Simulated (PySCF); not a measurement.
Gas-phase reaction: NH₃ + SiH₂Cl₂ ⇌ SiH₂ClNH₂ + HCl

Energies from PySCF (xtb for GFN2), thermal terms from the rigid-rotor harmonic-oscillator model, ideal gas at 1 bar. † marks an energy on the PBE0/def2-TZVP geometry and frequencies; other levels use their own. MP2 and CCSD(T) freeze the core. 6-31G* has spherical d functions here. All species are closed-shell singlets. SiH₂ClNH₂: computed as isolated molecules; such fragments, hydroxides, amides, oligomers or adducts are transient or little studied in the gas. MP2 isn't extrapolated to the basis-set limit; its ΔH°(298 K) is 22.1 kJ in def2-SVP and 26.2 kJ in def2-TZVPP. CCSD(T) isn't extrapolated to the basis-set limit; its ΔH°(298 K) is 21.6 kJ in def2-SVP and 23.2 kJ in def2-TZVPP. The harmonic model lacks anharmonicity and excited electronic states, which grow with temperature; levels with a mode under 35 cm⁻¹ are left out. Internal rotation in SiH₂ClNH₂ is treated as a harmonic vibration of one conformer, which makes the entropy rough.

ΔH° and ΔS° at 298 K: BLYP/def2-TZVP† 26 kJ, 1 J/K; CCSD(T)/def2-TZVPP† 23 kJ, 1 J/K; GFN2-xTB 23 kJ, 4 J/K; HF/6-31G* 28 kJ, 1 J/K; MP2/def2-SVP† 22 kJ, 1 J/K; PBE0/def2-TZVP 29 kJ, 1 J/K.

Q: With the heat capacities included, give log10 K (1 bar) at 600, 800, 1200, 2000, 2500 K from BLYP/def2-TZVP†, CCSD(T)/def2-TZVPP†, GFN2-xTB, HF/6-31G*, MP2/def2-SVP†, PBE0/def2-TZVP.

A: 
```json
[
 {"T (K)": "600", "BLYP/def2-TZVP†": "-2.1", "CCSD(T)/def2-TZVPP†": "-1.9", "GFN2-xTB": "-1.7", "HF/6-31G*": "-2.3", "MP2/def2-SVP†": "-1.8", "PBE0/def2-TZVP": "-2.3"},
 {"T (K)": "800", "BLYP/def2-TZVP†": "-1.5", "CCSD(T)/def2-TZVPP†": "-1.3", "GFN2-xTB": "-1.1", "HF/6-31G*": "-1.6", "MP2/def2-SVP†": "-1.2", "PBE0/def2-TZVP": "-1.6"},
 {"T (K)": "1200", "BLYP/def2-TZVP†": "-0.8", "CCSD(T)/def2-TZVPP†": "-0.7", "GFN2-xTB": "-0.5", "HF/6-31G*": "-0.9", "MP2/def2-SVP†": "-0.6", "PBE0/def2-TZVP": "-0.9"},
 {"T (K)": "2000", "BLYP/def2-TZVP†": "-0.2", "CCSD(T)/def2-TZVPP†": "-0.1", "GFN2-xTB": "0.1", "HF/6-31G*": "-0.2", "MP2/def2-SVP†": "-0.1", "PBE0/def2-TZVP": "-0.2"},
 {"T (K)": "2500", "BLYP/def2-TZVP†": "0.1", "CCSD(T)/def2-TZVPP†": "0.1", "GFN2-xTB": "0.3", "HF/6-31G*": "0.0", "MP2/def2-SVP†": "0.1", "PBE0/def2-TZVP": "0.0"}
]
```
